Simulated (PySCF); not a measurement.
Gas-phase reaction: TiCl₃NH₂ + Cl + NH₃ → TiCl₄.NH₃ + NH₂

Method: PySCF energies plus ideal-gas RRHO corrections (1 bar). † marks an energy on the PBE0/def2-TZVP geometry and frequencies; other levels use their own. MP2 and CCSD(T) freeze the core. 6-31G* has spherical d functions here. Open shells (unrestricted): Cl (multiplicity 2), NH₂ (multiplicity 2); the rest are closed-shell singlets. Spin-orbit splitting is ignored; it lowers the true energy and changes the entropy of Cl. B3LYP is the form with VWN-RPA correlation. Adducts (TiCl₄.NH₃) have no counterpoise correction, and HF, PBE, BLYP, B3LYP and PBE0 lack dispersion. TiCl₃NH₂, TiCl₄.NH₃: computed as isolated molecules; such fragments, hydroxides, amides, oligomers or adducts are transient or little studied in the gas. MP2 isn't extrapolated to the basis-set limit. CCSD(T) isn't extrapolated to the basis-set limit. Warning, large T1 diagnostic: TiCl₃NH₂, TiCl₄.NH₃ (CCSD(T)/def2-SVP†).

```json
[
 {"level": "B3LYP/6-31G*", "ΔH°(298 K), kJ": "(withheld)"},
 {"level": "B3LYP/def2-TZVP†", "ΔH°(298 K), kJ": "(withheld)"},
 {"level": "BLYP/def2-TZVP†", "ΔH°(298 K), kJ": "-84"},
 {"level": "CCSD(T)/def2-SVP†", "ΔH°(298 K), kJ": "(withheld)"},
 {"level": "M06-2X/def2-TZVP†", "ΔH°(298 K), kJ": "-110"},
 {"level": "MP2/def2-TZVPP†", "ΔH°(298 K), kJ": "-108"},
 {"level": "PBE0/def2-SVP†", "ΔH°(298 K), kJ": "-119"},
 {"level": "r2SCAN/def2-TZVP†", "ΔH°(298 K), kJ": "-130"},
 {"level": "LDA/def2-TZVP†", "ΔH°(298 K), kJ": "-132"},
 {"level": "ωB97X-V/def2-TZVP†", "ΔH°(298 K), kJ": "(withheld)"}
]
```

### Question
Some entries are withheld; supply them.

### Answer

- B3LYP/6-31G*, ΔH°(298 K), kJ: -103
- B3LYP/def2-TZVP†, ΔH°(298 K), kJ: -90
- CCSD(T)/def2-SVP†, ΔH°(298 K), kJ: -111
- ωB97X-V/def2-TZVP†, ΔH°(298 K), kJ: -106
